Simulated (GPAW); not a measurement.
# Polarising 1T-SbTeBr monolayer with a field along the normal

The dipole of the cell at several fields, atoms fixed. What does the strongest field give, and what length does the slope stand for?

Set-up. GPAW 26.7.0, plane waves (400 eV), PAW setups, PBE, 9×9 mesh, a dipole layer in the vacuum; geometry relaxed without an applied field with GPAW. The cell's area is 15.51 Å², and e/ε0 = 180.95 V Å.

The runs, one held back:

| field (V/Å) | dipole (e Å) |
| --- | --- |
| −0.2 | −0.0159 |
| −0.1 | 0.0320 |
| −0.05 | 0.0559 |
| 0.05 | 0.1037 |
| 0.1 | 0.1275 |
| 0.2 | 0.1752 |
| 0.3 | ? |

Q: What is the dipole at 0.3 V/Å?

A: A line through the 6 points has the slope α = 0.478 e Å per V/Å and the intercept p₀ = 0.0797 e Å (r.m.s. residual 6.4e−05). At 0.3 V/Å it gives p = 0.0797 + 0.478 × 0.3 = 0.2230 e Å; the run gives 0.2229 e Å, so the response stays linear to 0.1 % of the induced part. Dividing by ε0 and the area: α/(ε0 A) = 0.478 × 180.95 / 15.51 = 5.57 Å, against 3.51 Å between the outer nuclei. For a gapped layer this length is t(1 − 1/ε), so it fixes ε only once a thickness t is chosen.

**Limits.** This is the electronic response alone; ions that move would add to it in polar layers. No run was spin-polarised, so magnetic states weren't tested. Spin-orbit coupling is left out, which matters for the heavier atoms here. Layers with unlike faces were relaxed with their cell in a fully periodic cell without the dipole layer, so their atoms felt a small spurious field.

Measured cost of this study's runs, whether or not they are used above (GPAW, PBE, SbTeBr, 3 atoms, k-mesh 9×9), all on 1 thread of Intel Xeon Platinum 8488C (Sapphire Rapids), shared host:

| run | cutoff | runs | wall time |
| --- | --- | --- | --- |
| relaxation | 600 eV | 1 | 6.8 min |
| whole script | 400 eV | 8 | 17 to 47 s each |
